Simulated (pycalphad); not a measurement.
All values are pycalphad results on the COST 507 light-alloy database (1999) (1 atm), not direct measurements. The data set is of 1999 and partly superseded. Diffusion is slow at the low end, where real alloys seldom reach equilibrium.

Molar enthalpy of Al-0.29Cu (at.%) in equilibrium (SER reference):

```json
[
 {"T (°C)": "827", "H (kJ/mol)": "34.03", "phases": "liquid"},
 {"T (°C)": "777", "H (kJ/mol)": "32.45", "phases": "liquid"},
 {"T (°C)": "727", "H (kJ/mol)": "30.86", "phases": "liquid"},
 {"T (°C)": "702", "H (kJ/mol)": "30.07", "phases": "liquid"},
 {"T (°C)": "677", "H (kJ/mol)": "29.27", "phases": "liquid"},
 {"T (°C)": "627", "H (kJ/mol)": "16.96", "phases": "fcc"},
 {"T (°C)": "602", "H (kJ/mol)": "16.15", "phases": "fcc"},
 {"T (°C)": "577", "H (kJ/mol)": "15.34", "phases": "fcc"},
 {"T (°C)": "527", "H (kJ/mol)": "13.78", "phases": "fcc"},
 {"T (°C)": "477", "H (kJ/mol)": "12.26", "phases": "fcc"},
 {"T (°C)": "427", "H (kJ/mol)": "10.78", "phases": "fcc"},
 {"T (°C)": "377", "H (kJ/mol)": "9.33", "phases": "fcc"},
 {"T (°C)": "327", "H (kJ/mol)": "7.91", "phases": "fcc + ALCU_THETA"},
 {"T (°C)": "277", "H (kJ/mol)": "6.47", "phases": "fcc + ALCU_THETA"},
 {"T (°C)": "227", "H (kJ/mol)": "5.08", "phases": "fcc + ALCU_THETA"},
 {"T (°C)": "177", "H (kJ/mol)": "3.73", "phases": "fcc + ALCU_THETA"},
 {"T (°C)": "127", "H (kJ/mol)": "2.42", "phases": "fcc + ALCU_THETA"}
]
```

Cooling from 677 °C to 627 °C, across the freezing range, releases 12.3 kJ/mol, or 454 J/g. The slope is 32 J/(mol K) in the liquid and 33 J/(mol K) just below the solidus, where it includes any heat of precipitation. Liquidus 659 °C, solidus 642 °C. Changes were sought between steps of 25 K, so a narrower field can be missed.

Database names, with the compositions (at.%) that they take in these runs: ALCU_THETA: Al 67 Cu 33.
